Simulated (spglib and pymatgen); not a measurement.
Simulated powder pattern, Cu Kα, λ = 1.54184 Å (kinematic, ideal powder, no thermal factors, no anomalous dispersion; the 14 strongest lines at most, above 1 %, up to 2θ = 90°):

```json
[
 {"2θ (°)": "8.13", "I/Imax (%)": "51"},
 {"2θ (°)": "16.31", "I/Imax (%)": "16"},
 {"2θ (°)": "24.57", "I/Imax (%)": "32"},
 {"2θ (°)": "25.55", "I/Imax (%)": "99"},
 {"2θ (°)": "28.25", "I/Imax (%)": "100"},
 {"2θ (°)": "29.65", "I/Imax (%)": "46"},
 {"2θ (°)": "32.31", "I/Imax (%)": "27"},
 {"2θ (°)": "32.96", "I/Imax (%)": "23"},
 {"2θ (°)": "42.17", "I/Imax (%)": "14"},
 {"2θ (°)": "48.96", "I/Imax (%)": "21"},
 {"2θ (°)": "49.42", "I/Imax (%)": "15"},
 {"2θ (°)": "49.54", "I/Imax (%)": "20"},
 {"2θ (°)": "55.20", "I/Imax (%)": "19"},
 {"2θ (°)": "56.64", "I/Imax (%)": "14"}
]
```

Problem. Which structure gives this pattern?
A. LiSb(MoO4)2, C2/c (No. 15), a = 22.1007 Å, b = 5.0219 Å, c = 5.6339 Å, α = γ = 90.00°, β = 100.38°
B. LiNiSbO4, Imma (No. 74), a = 6.0566 Å, b = 6.2117 Å, c = 8.6311 Å, α = β = γ = 90.00°
C. RbSbMoO6, Ima2 (No. 46), a = 7.2624 Å, b = 10.2929 Å, c = 7.5995 Å, α = β = γ = 90.00°
D. KSb(MoO4)2, P-1 (No. 2), a = 5.1042 Å, b = 7.5581 Å, c = 10.4399 Å, α = 90.51°, β = 100.56°, γ = 107.65°

Solution. A, LiSb(MoO4)2, C2/c (No. 15), a = 22.1007 Å, b = 5.0219 Å, c = 5.6339 Å, α = γ = 90.00°, β = 100.38°

Other candidates: LiNiSbO4, DFT-relaxed, Materials Project mp-756254; KSb(MoO4)2, DFT-relaxed, Materials Project mp-618807; RbSbMoO6, DFT-relaxed, Materials Project mp-1219606.

Structure: Materials Project mp-836278, relaxed with DFT. (spglib and pymatgen; tolerance 0.01 Å.)
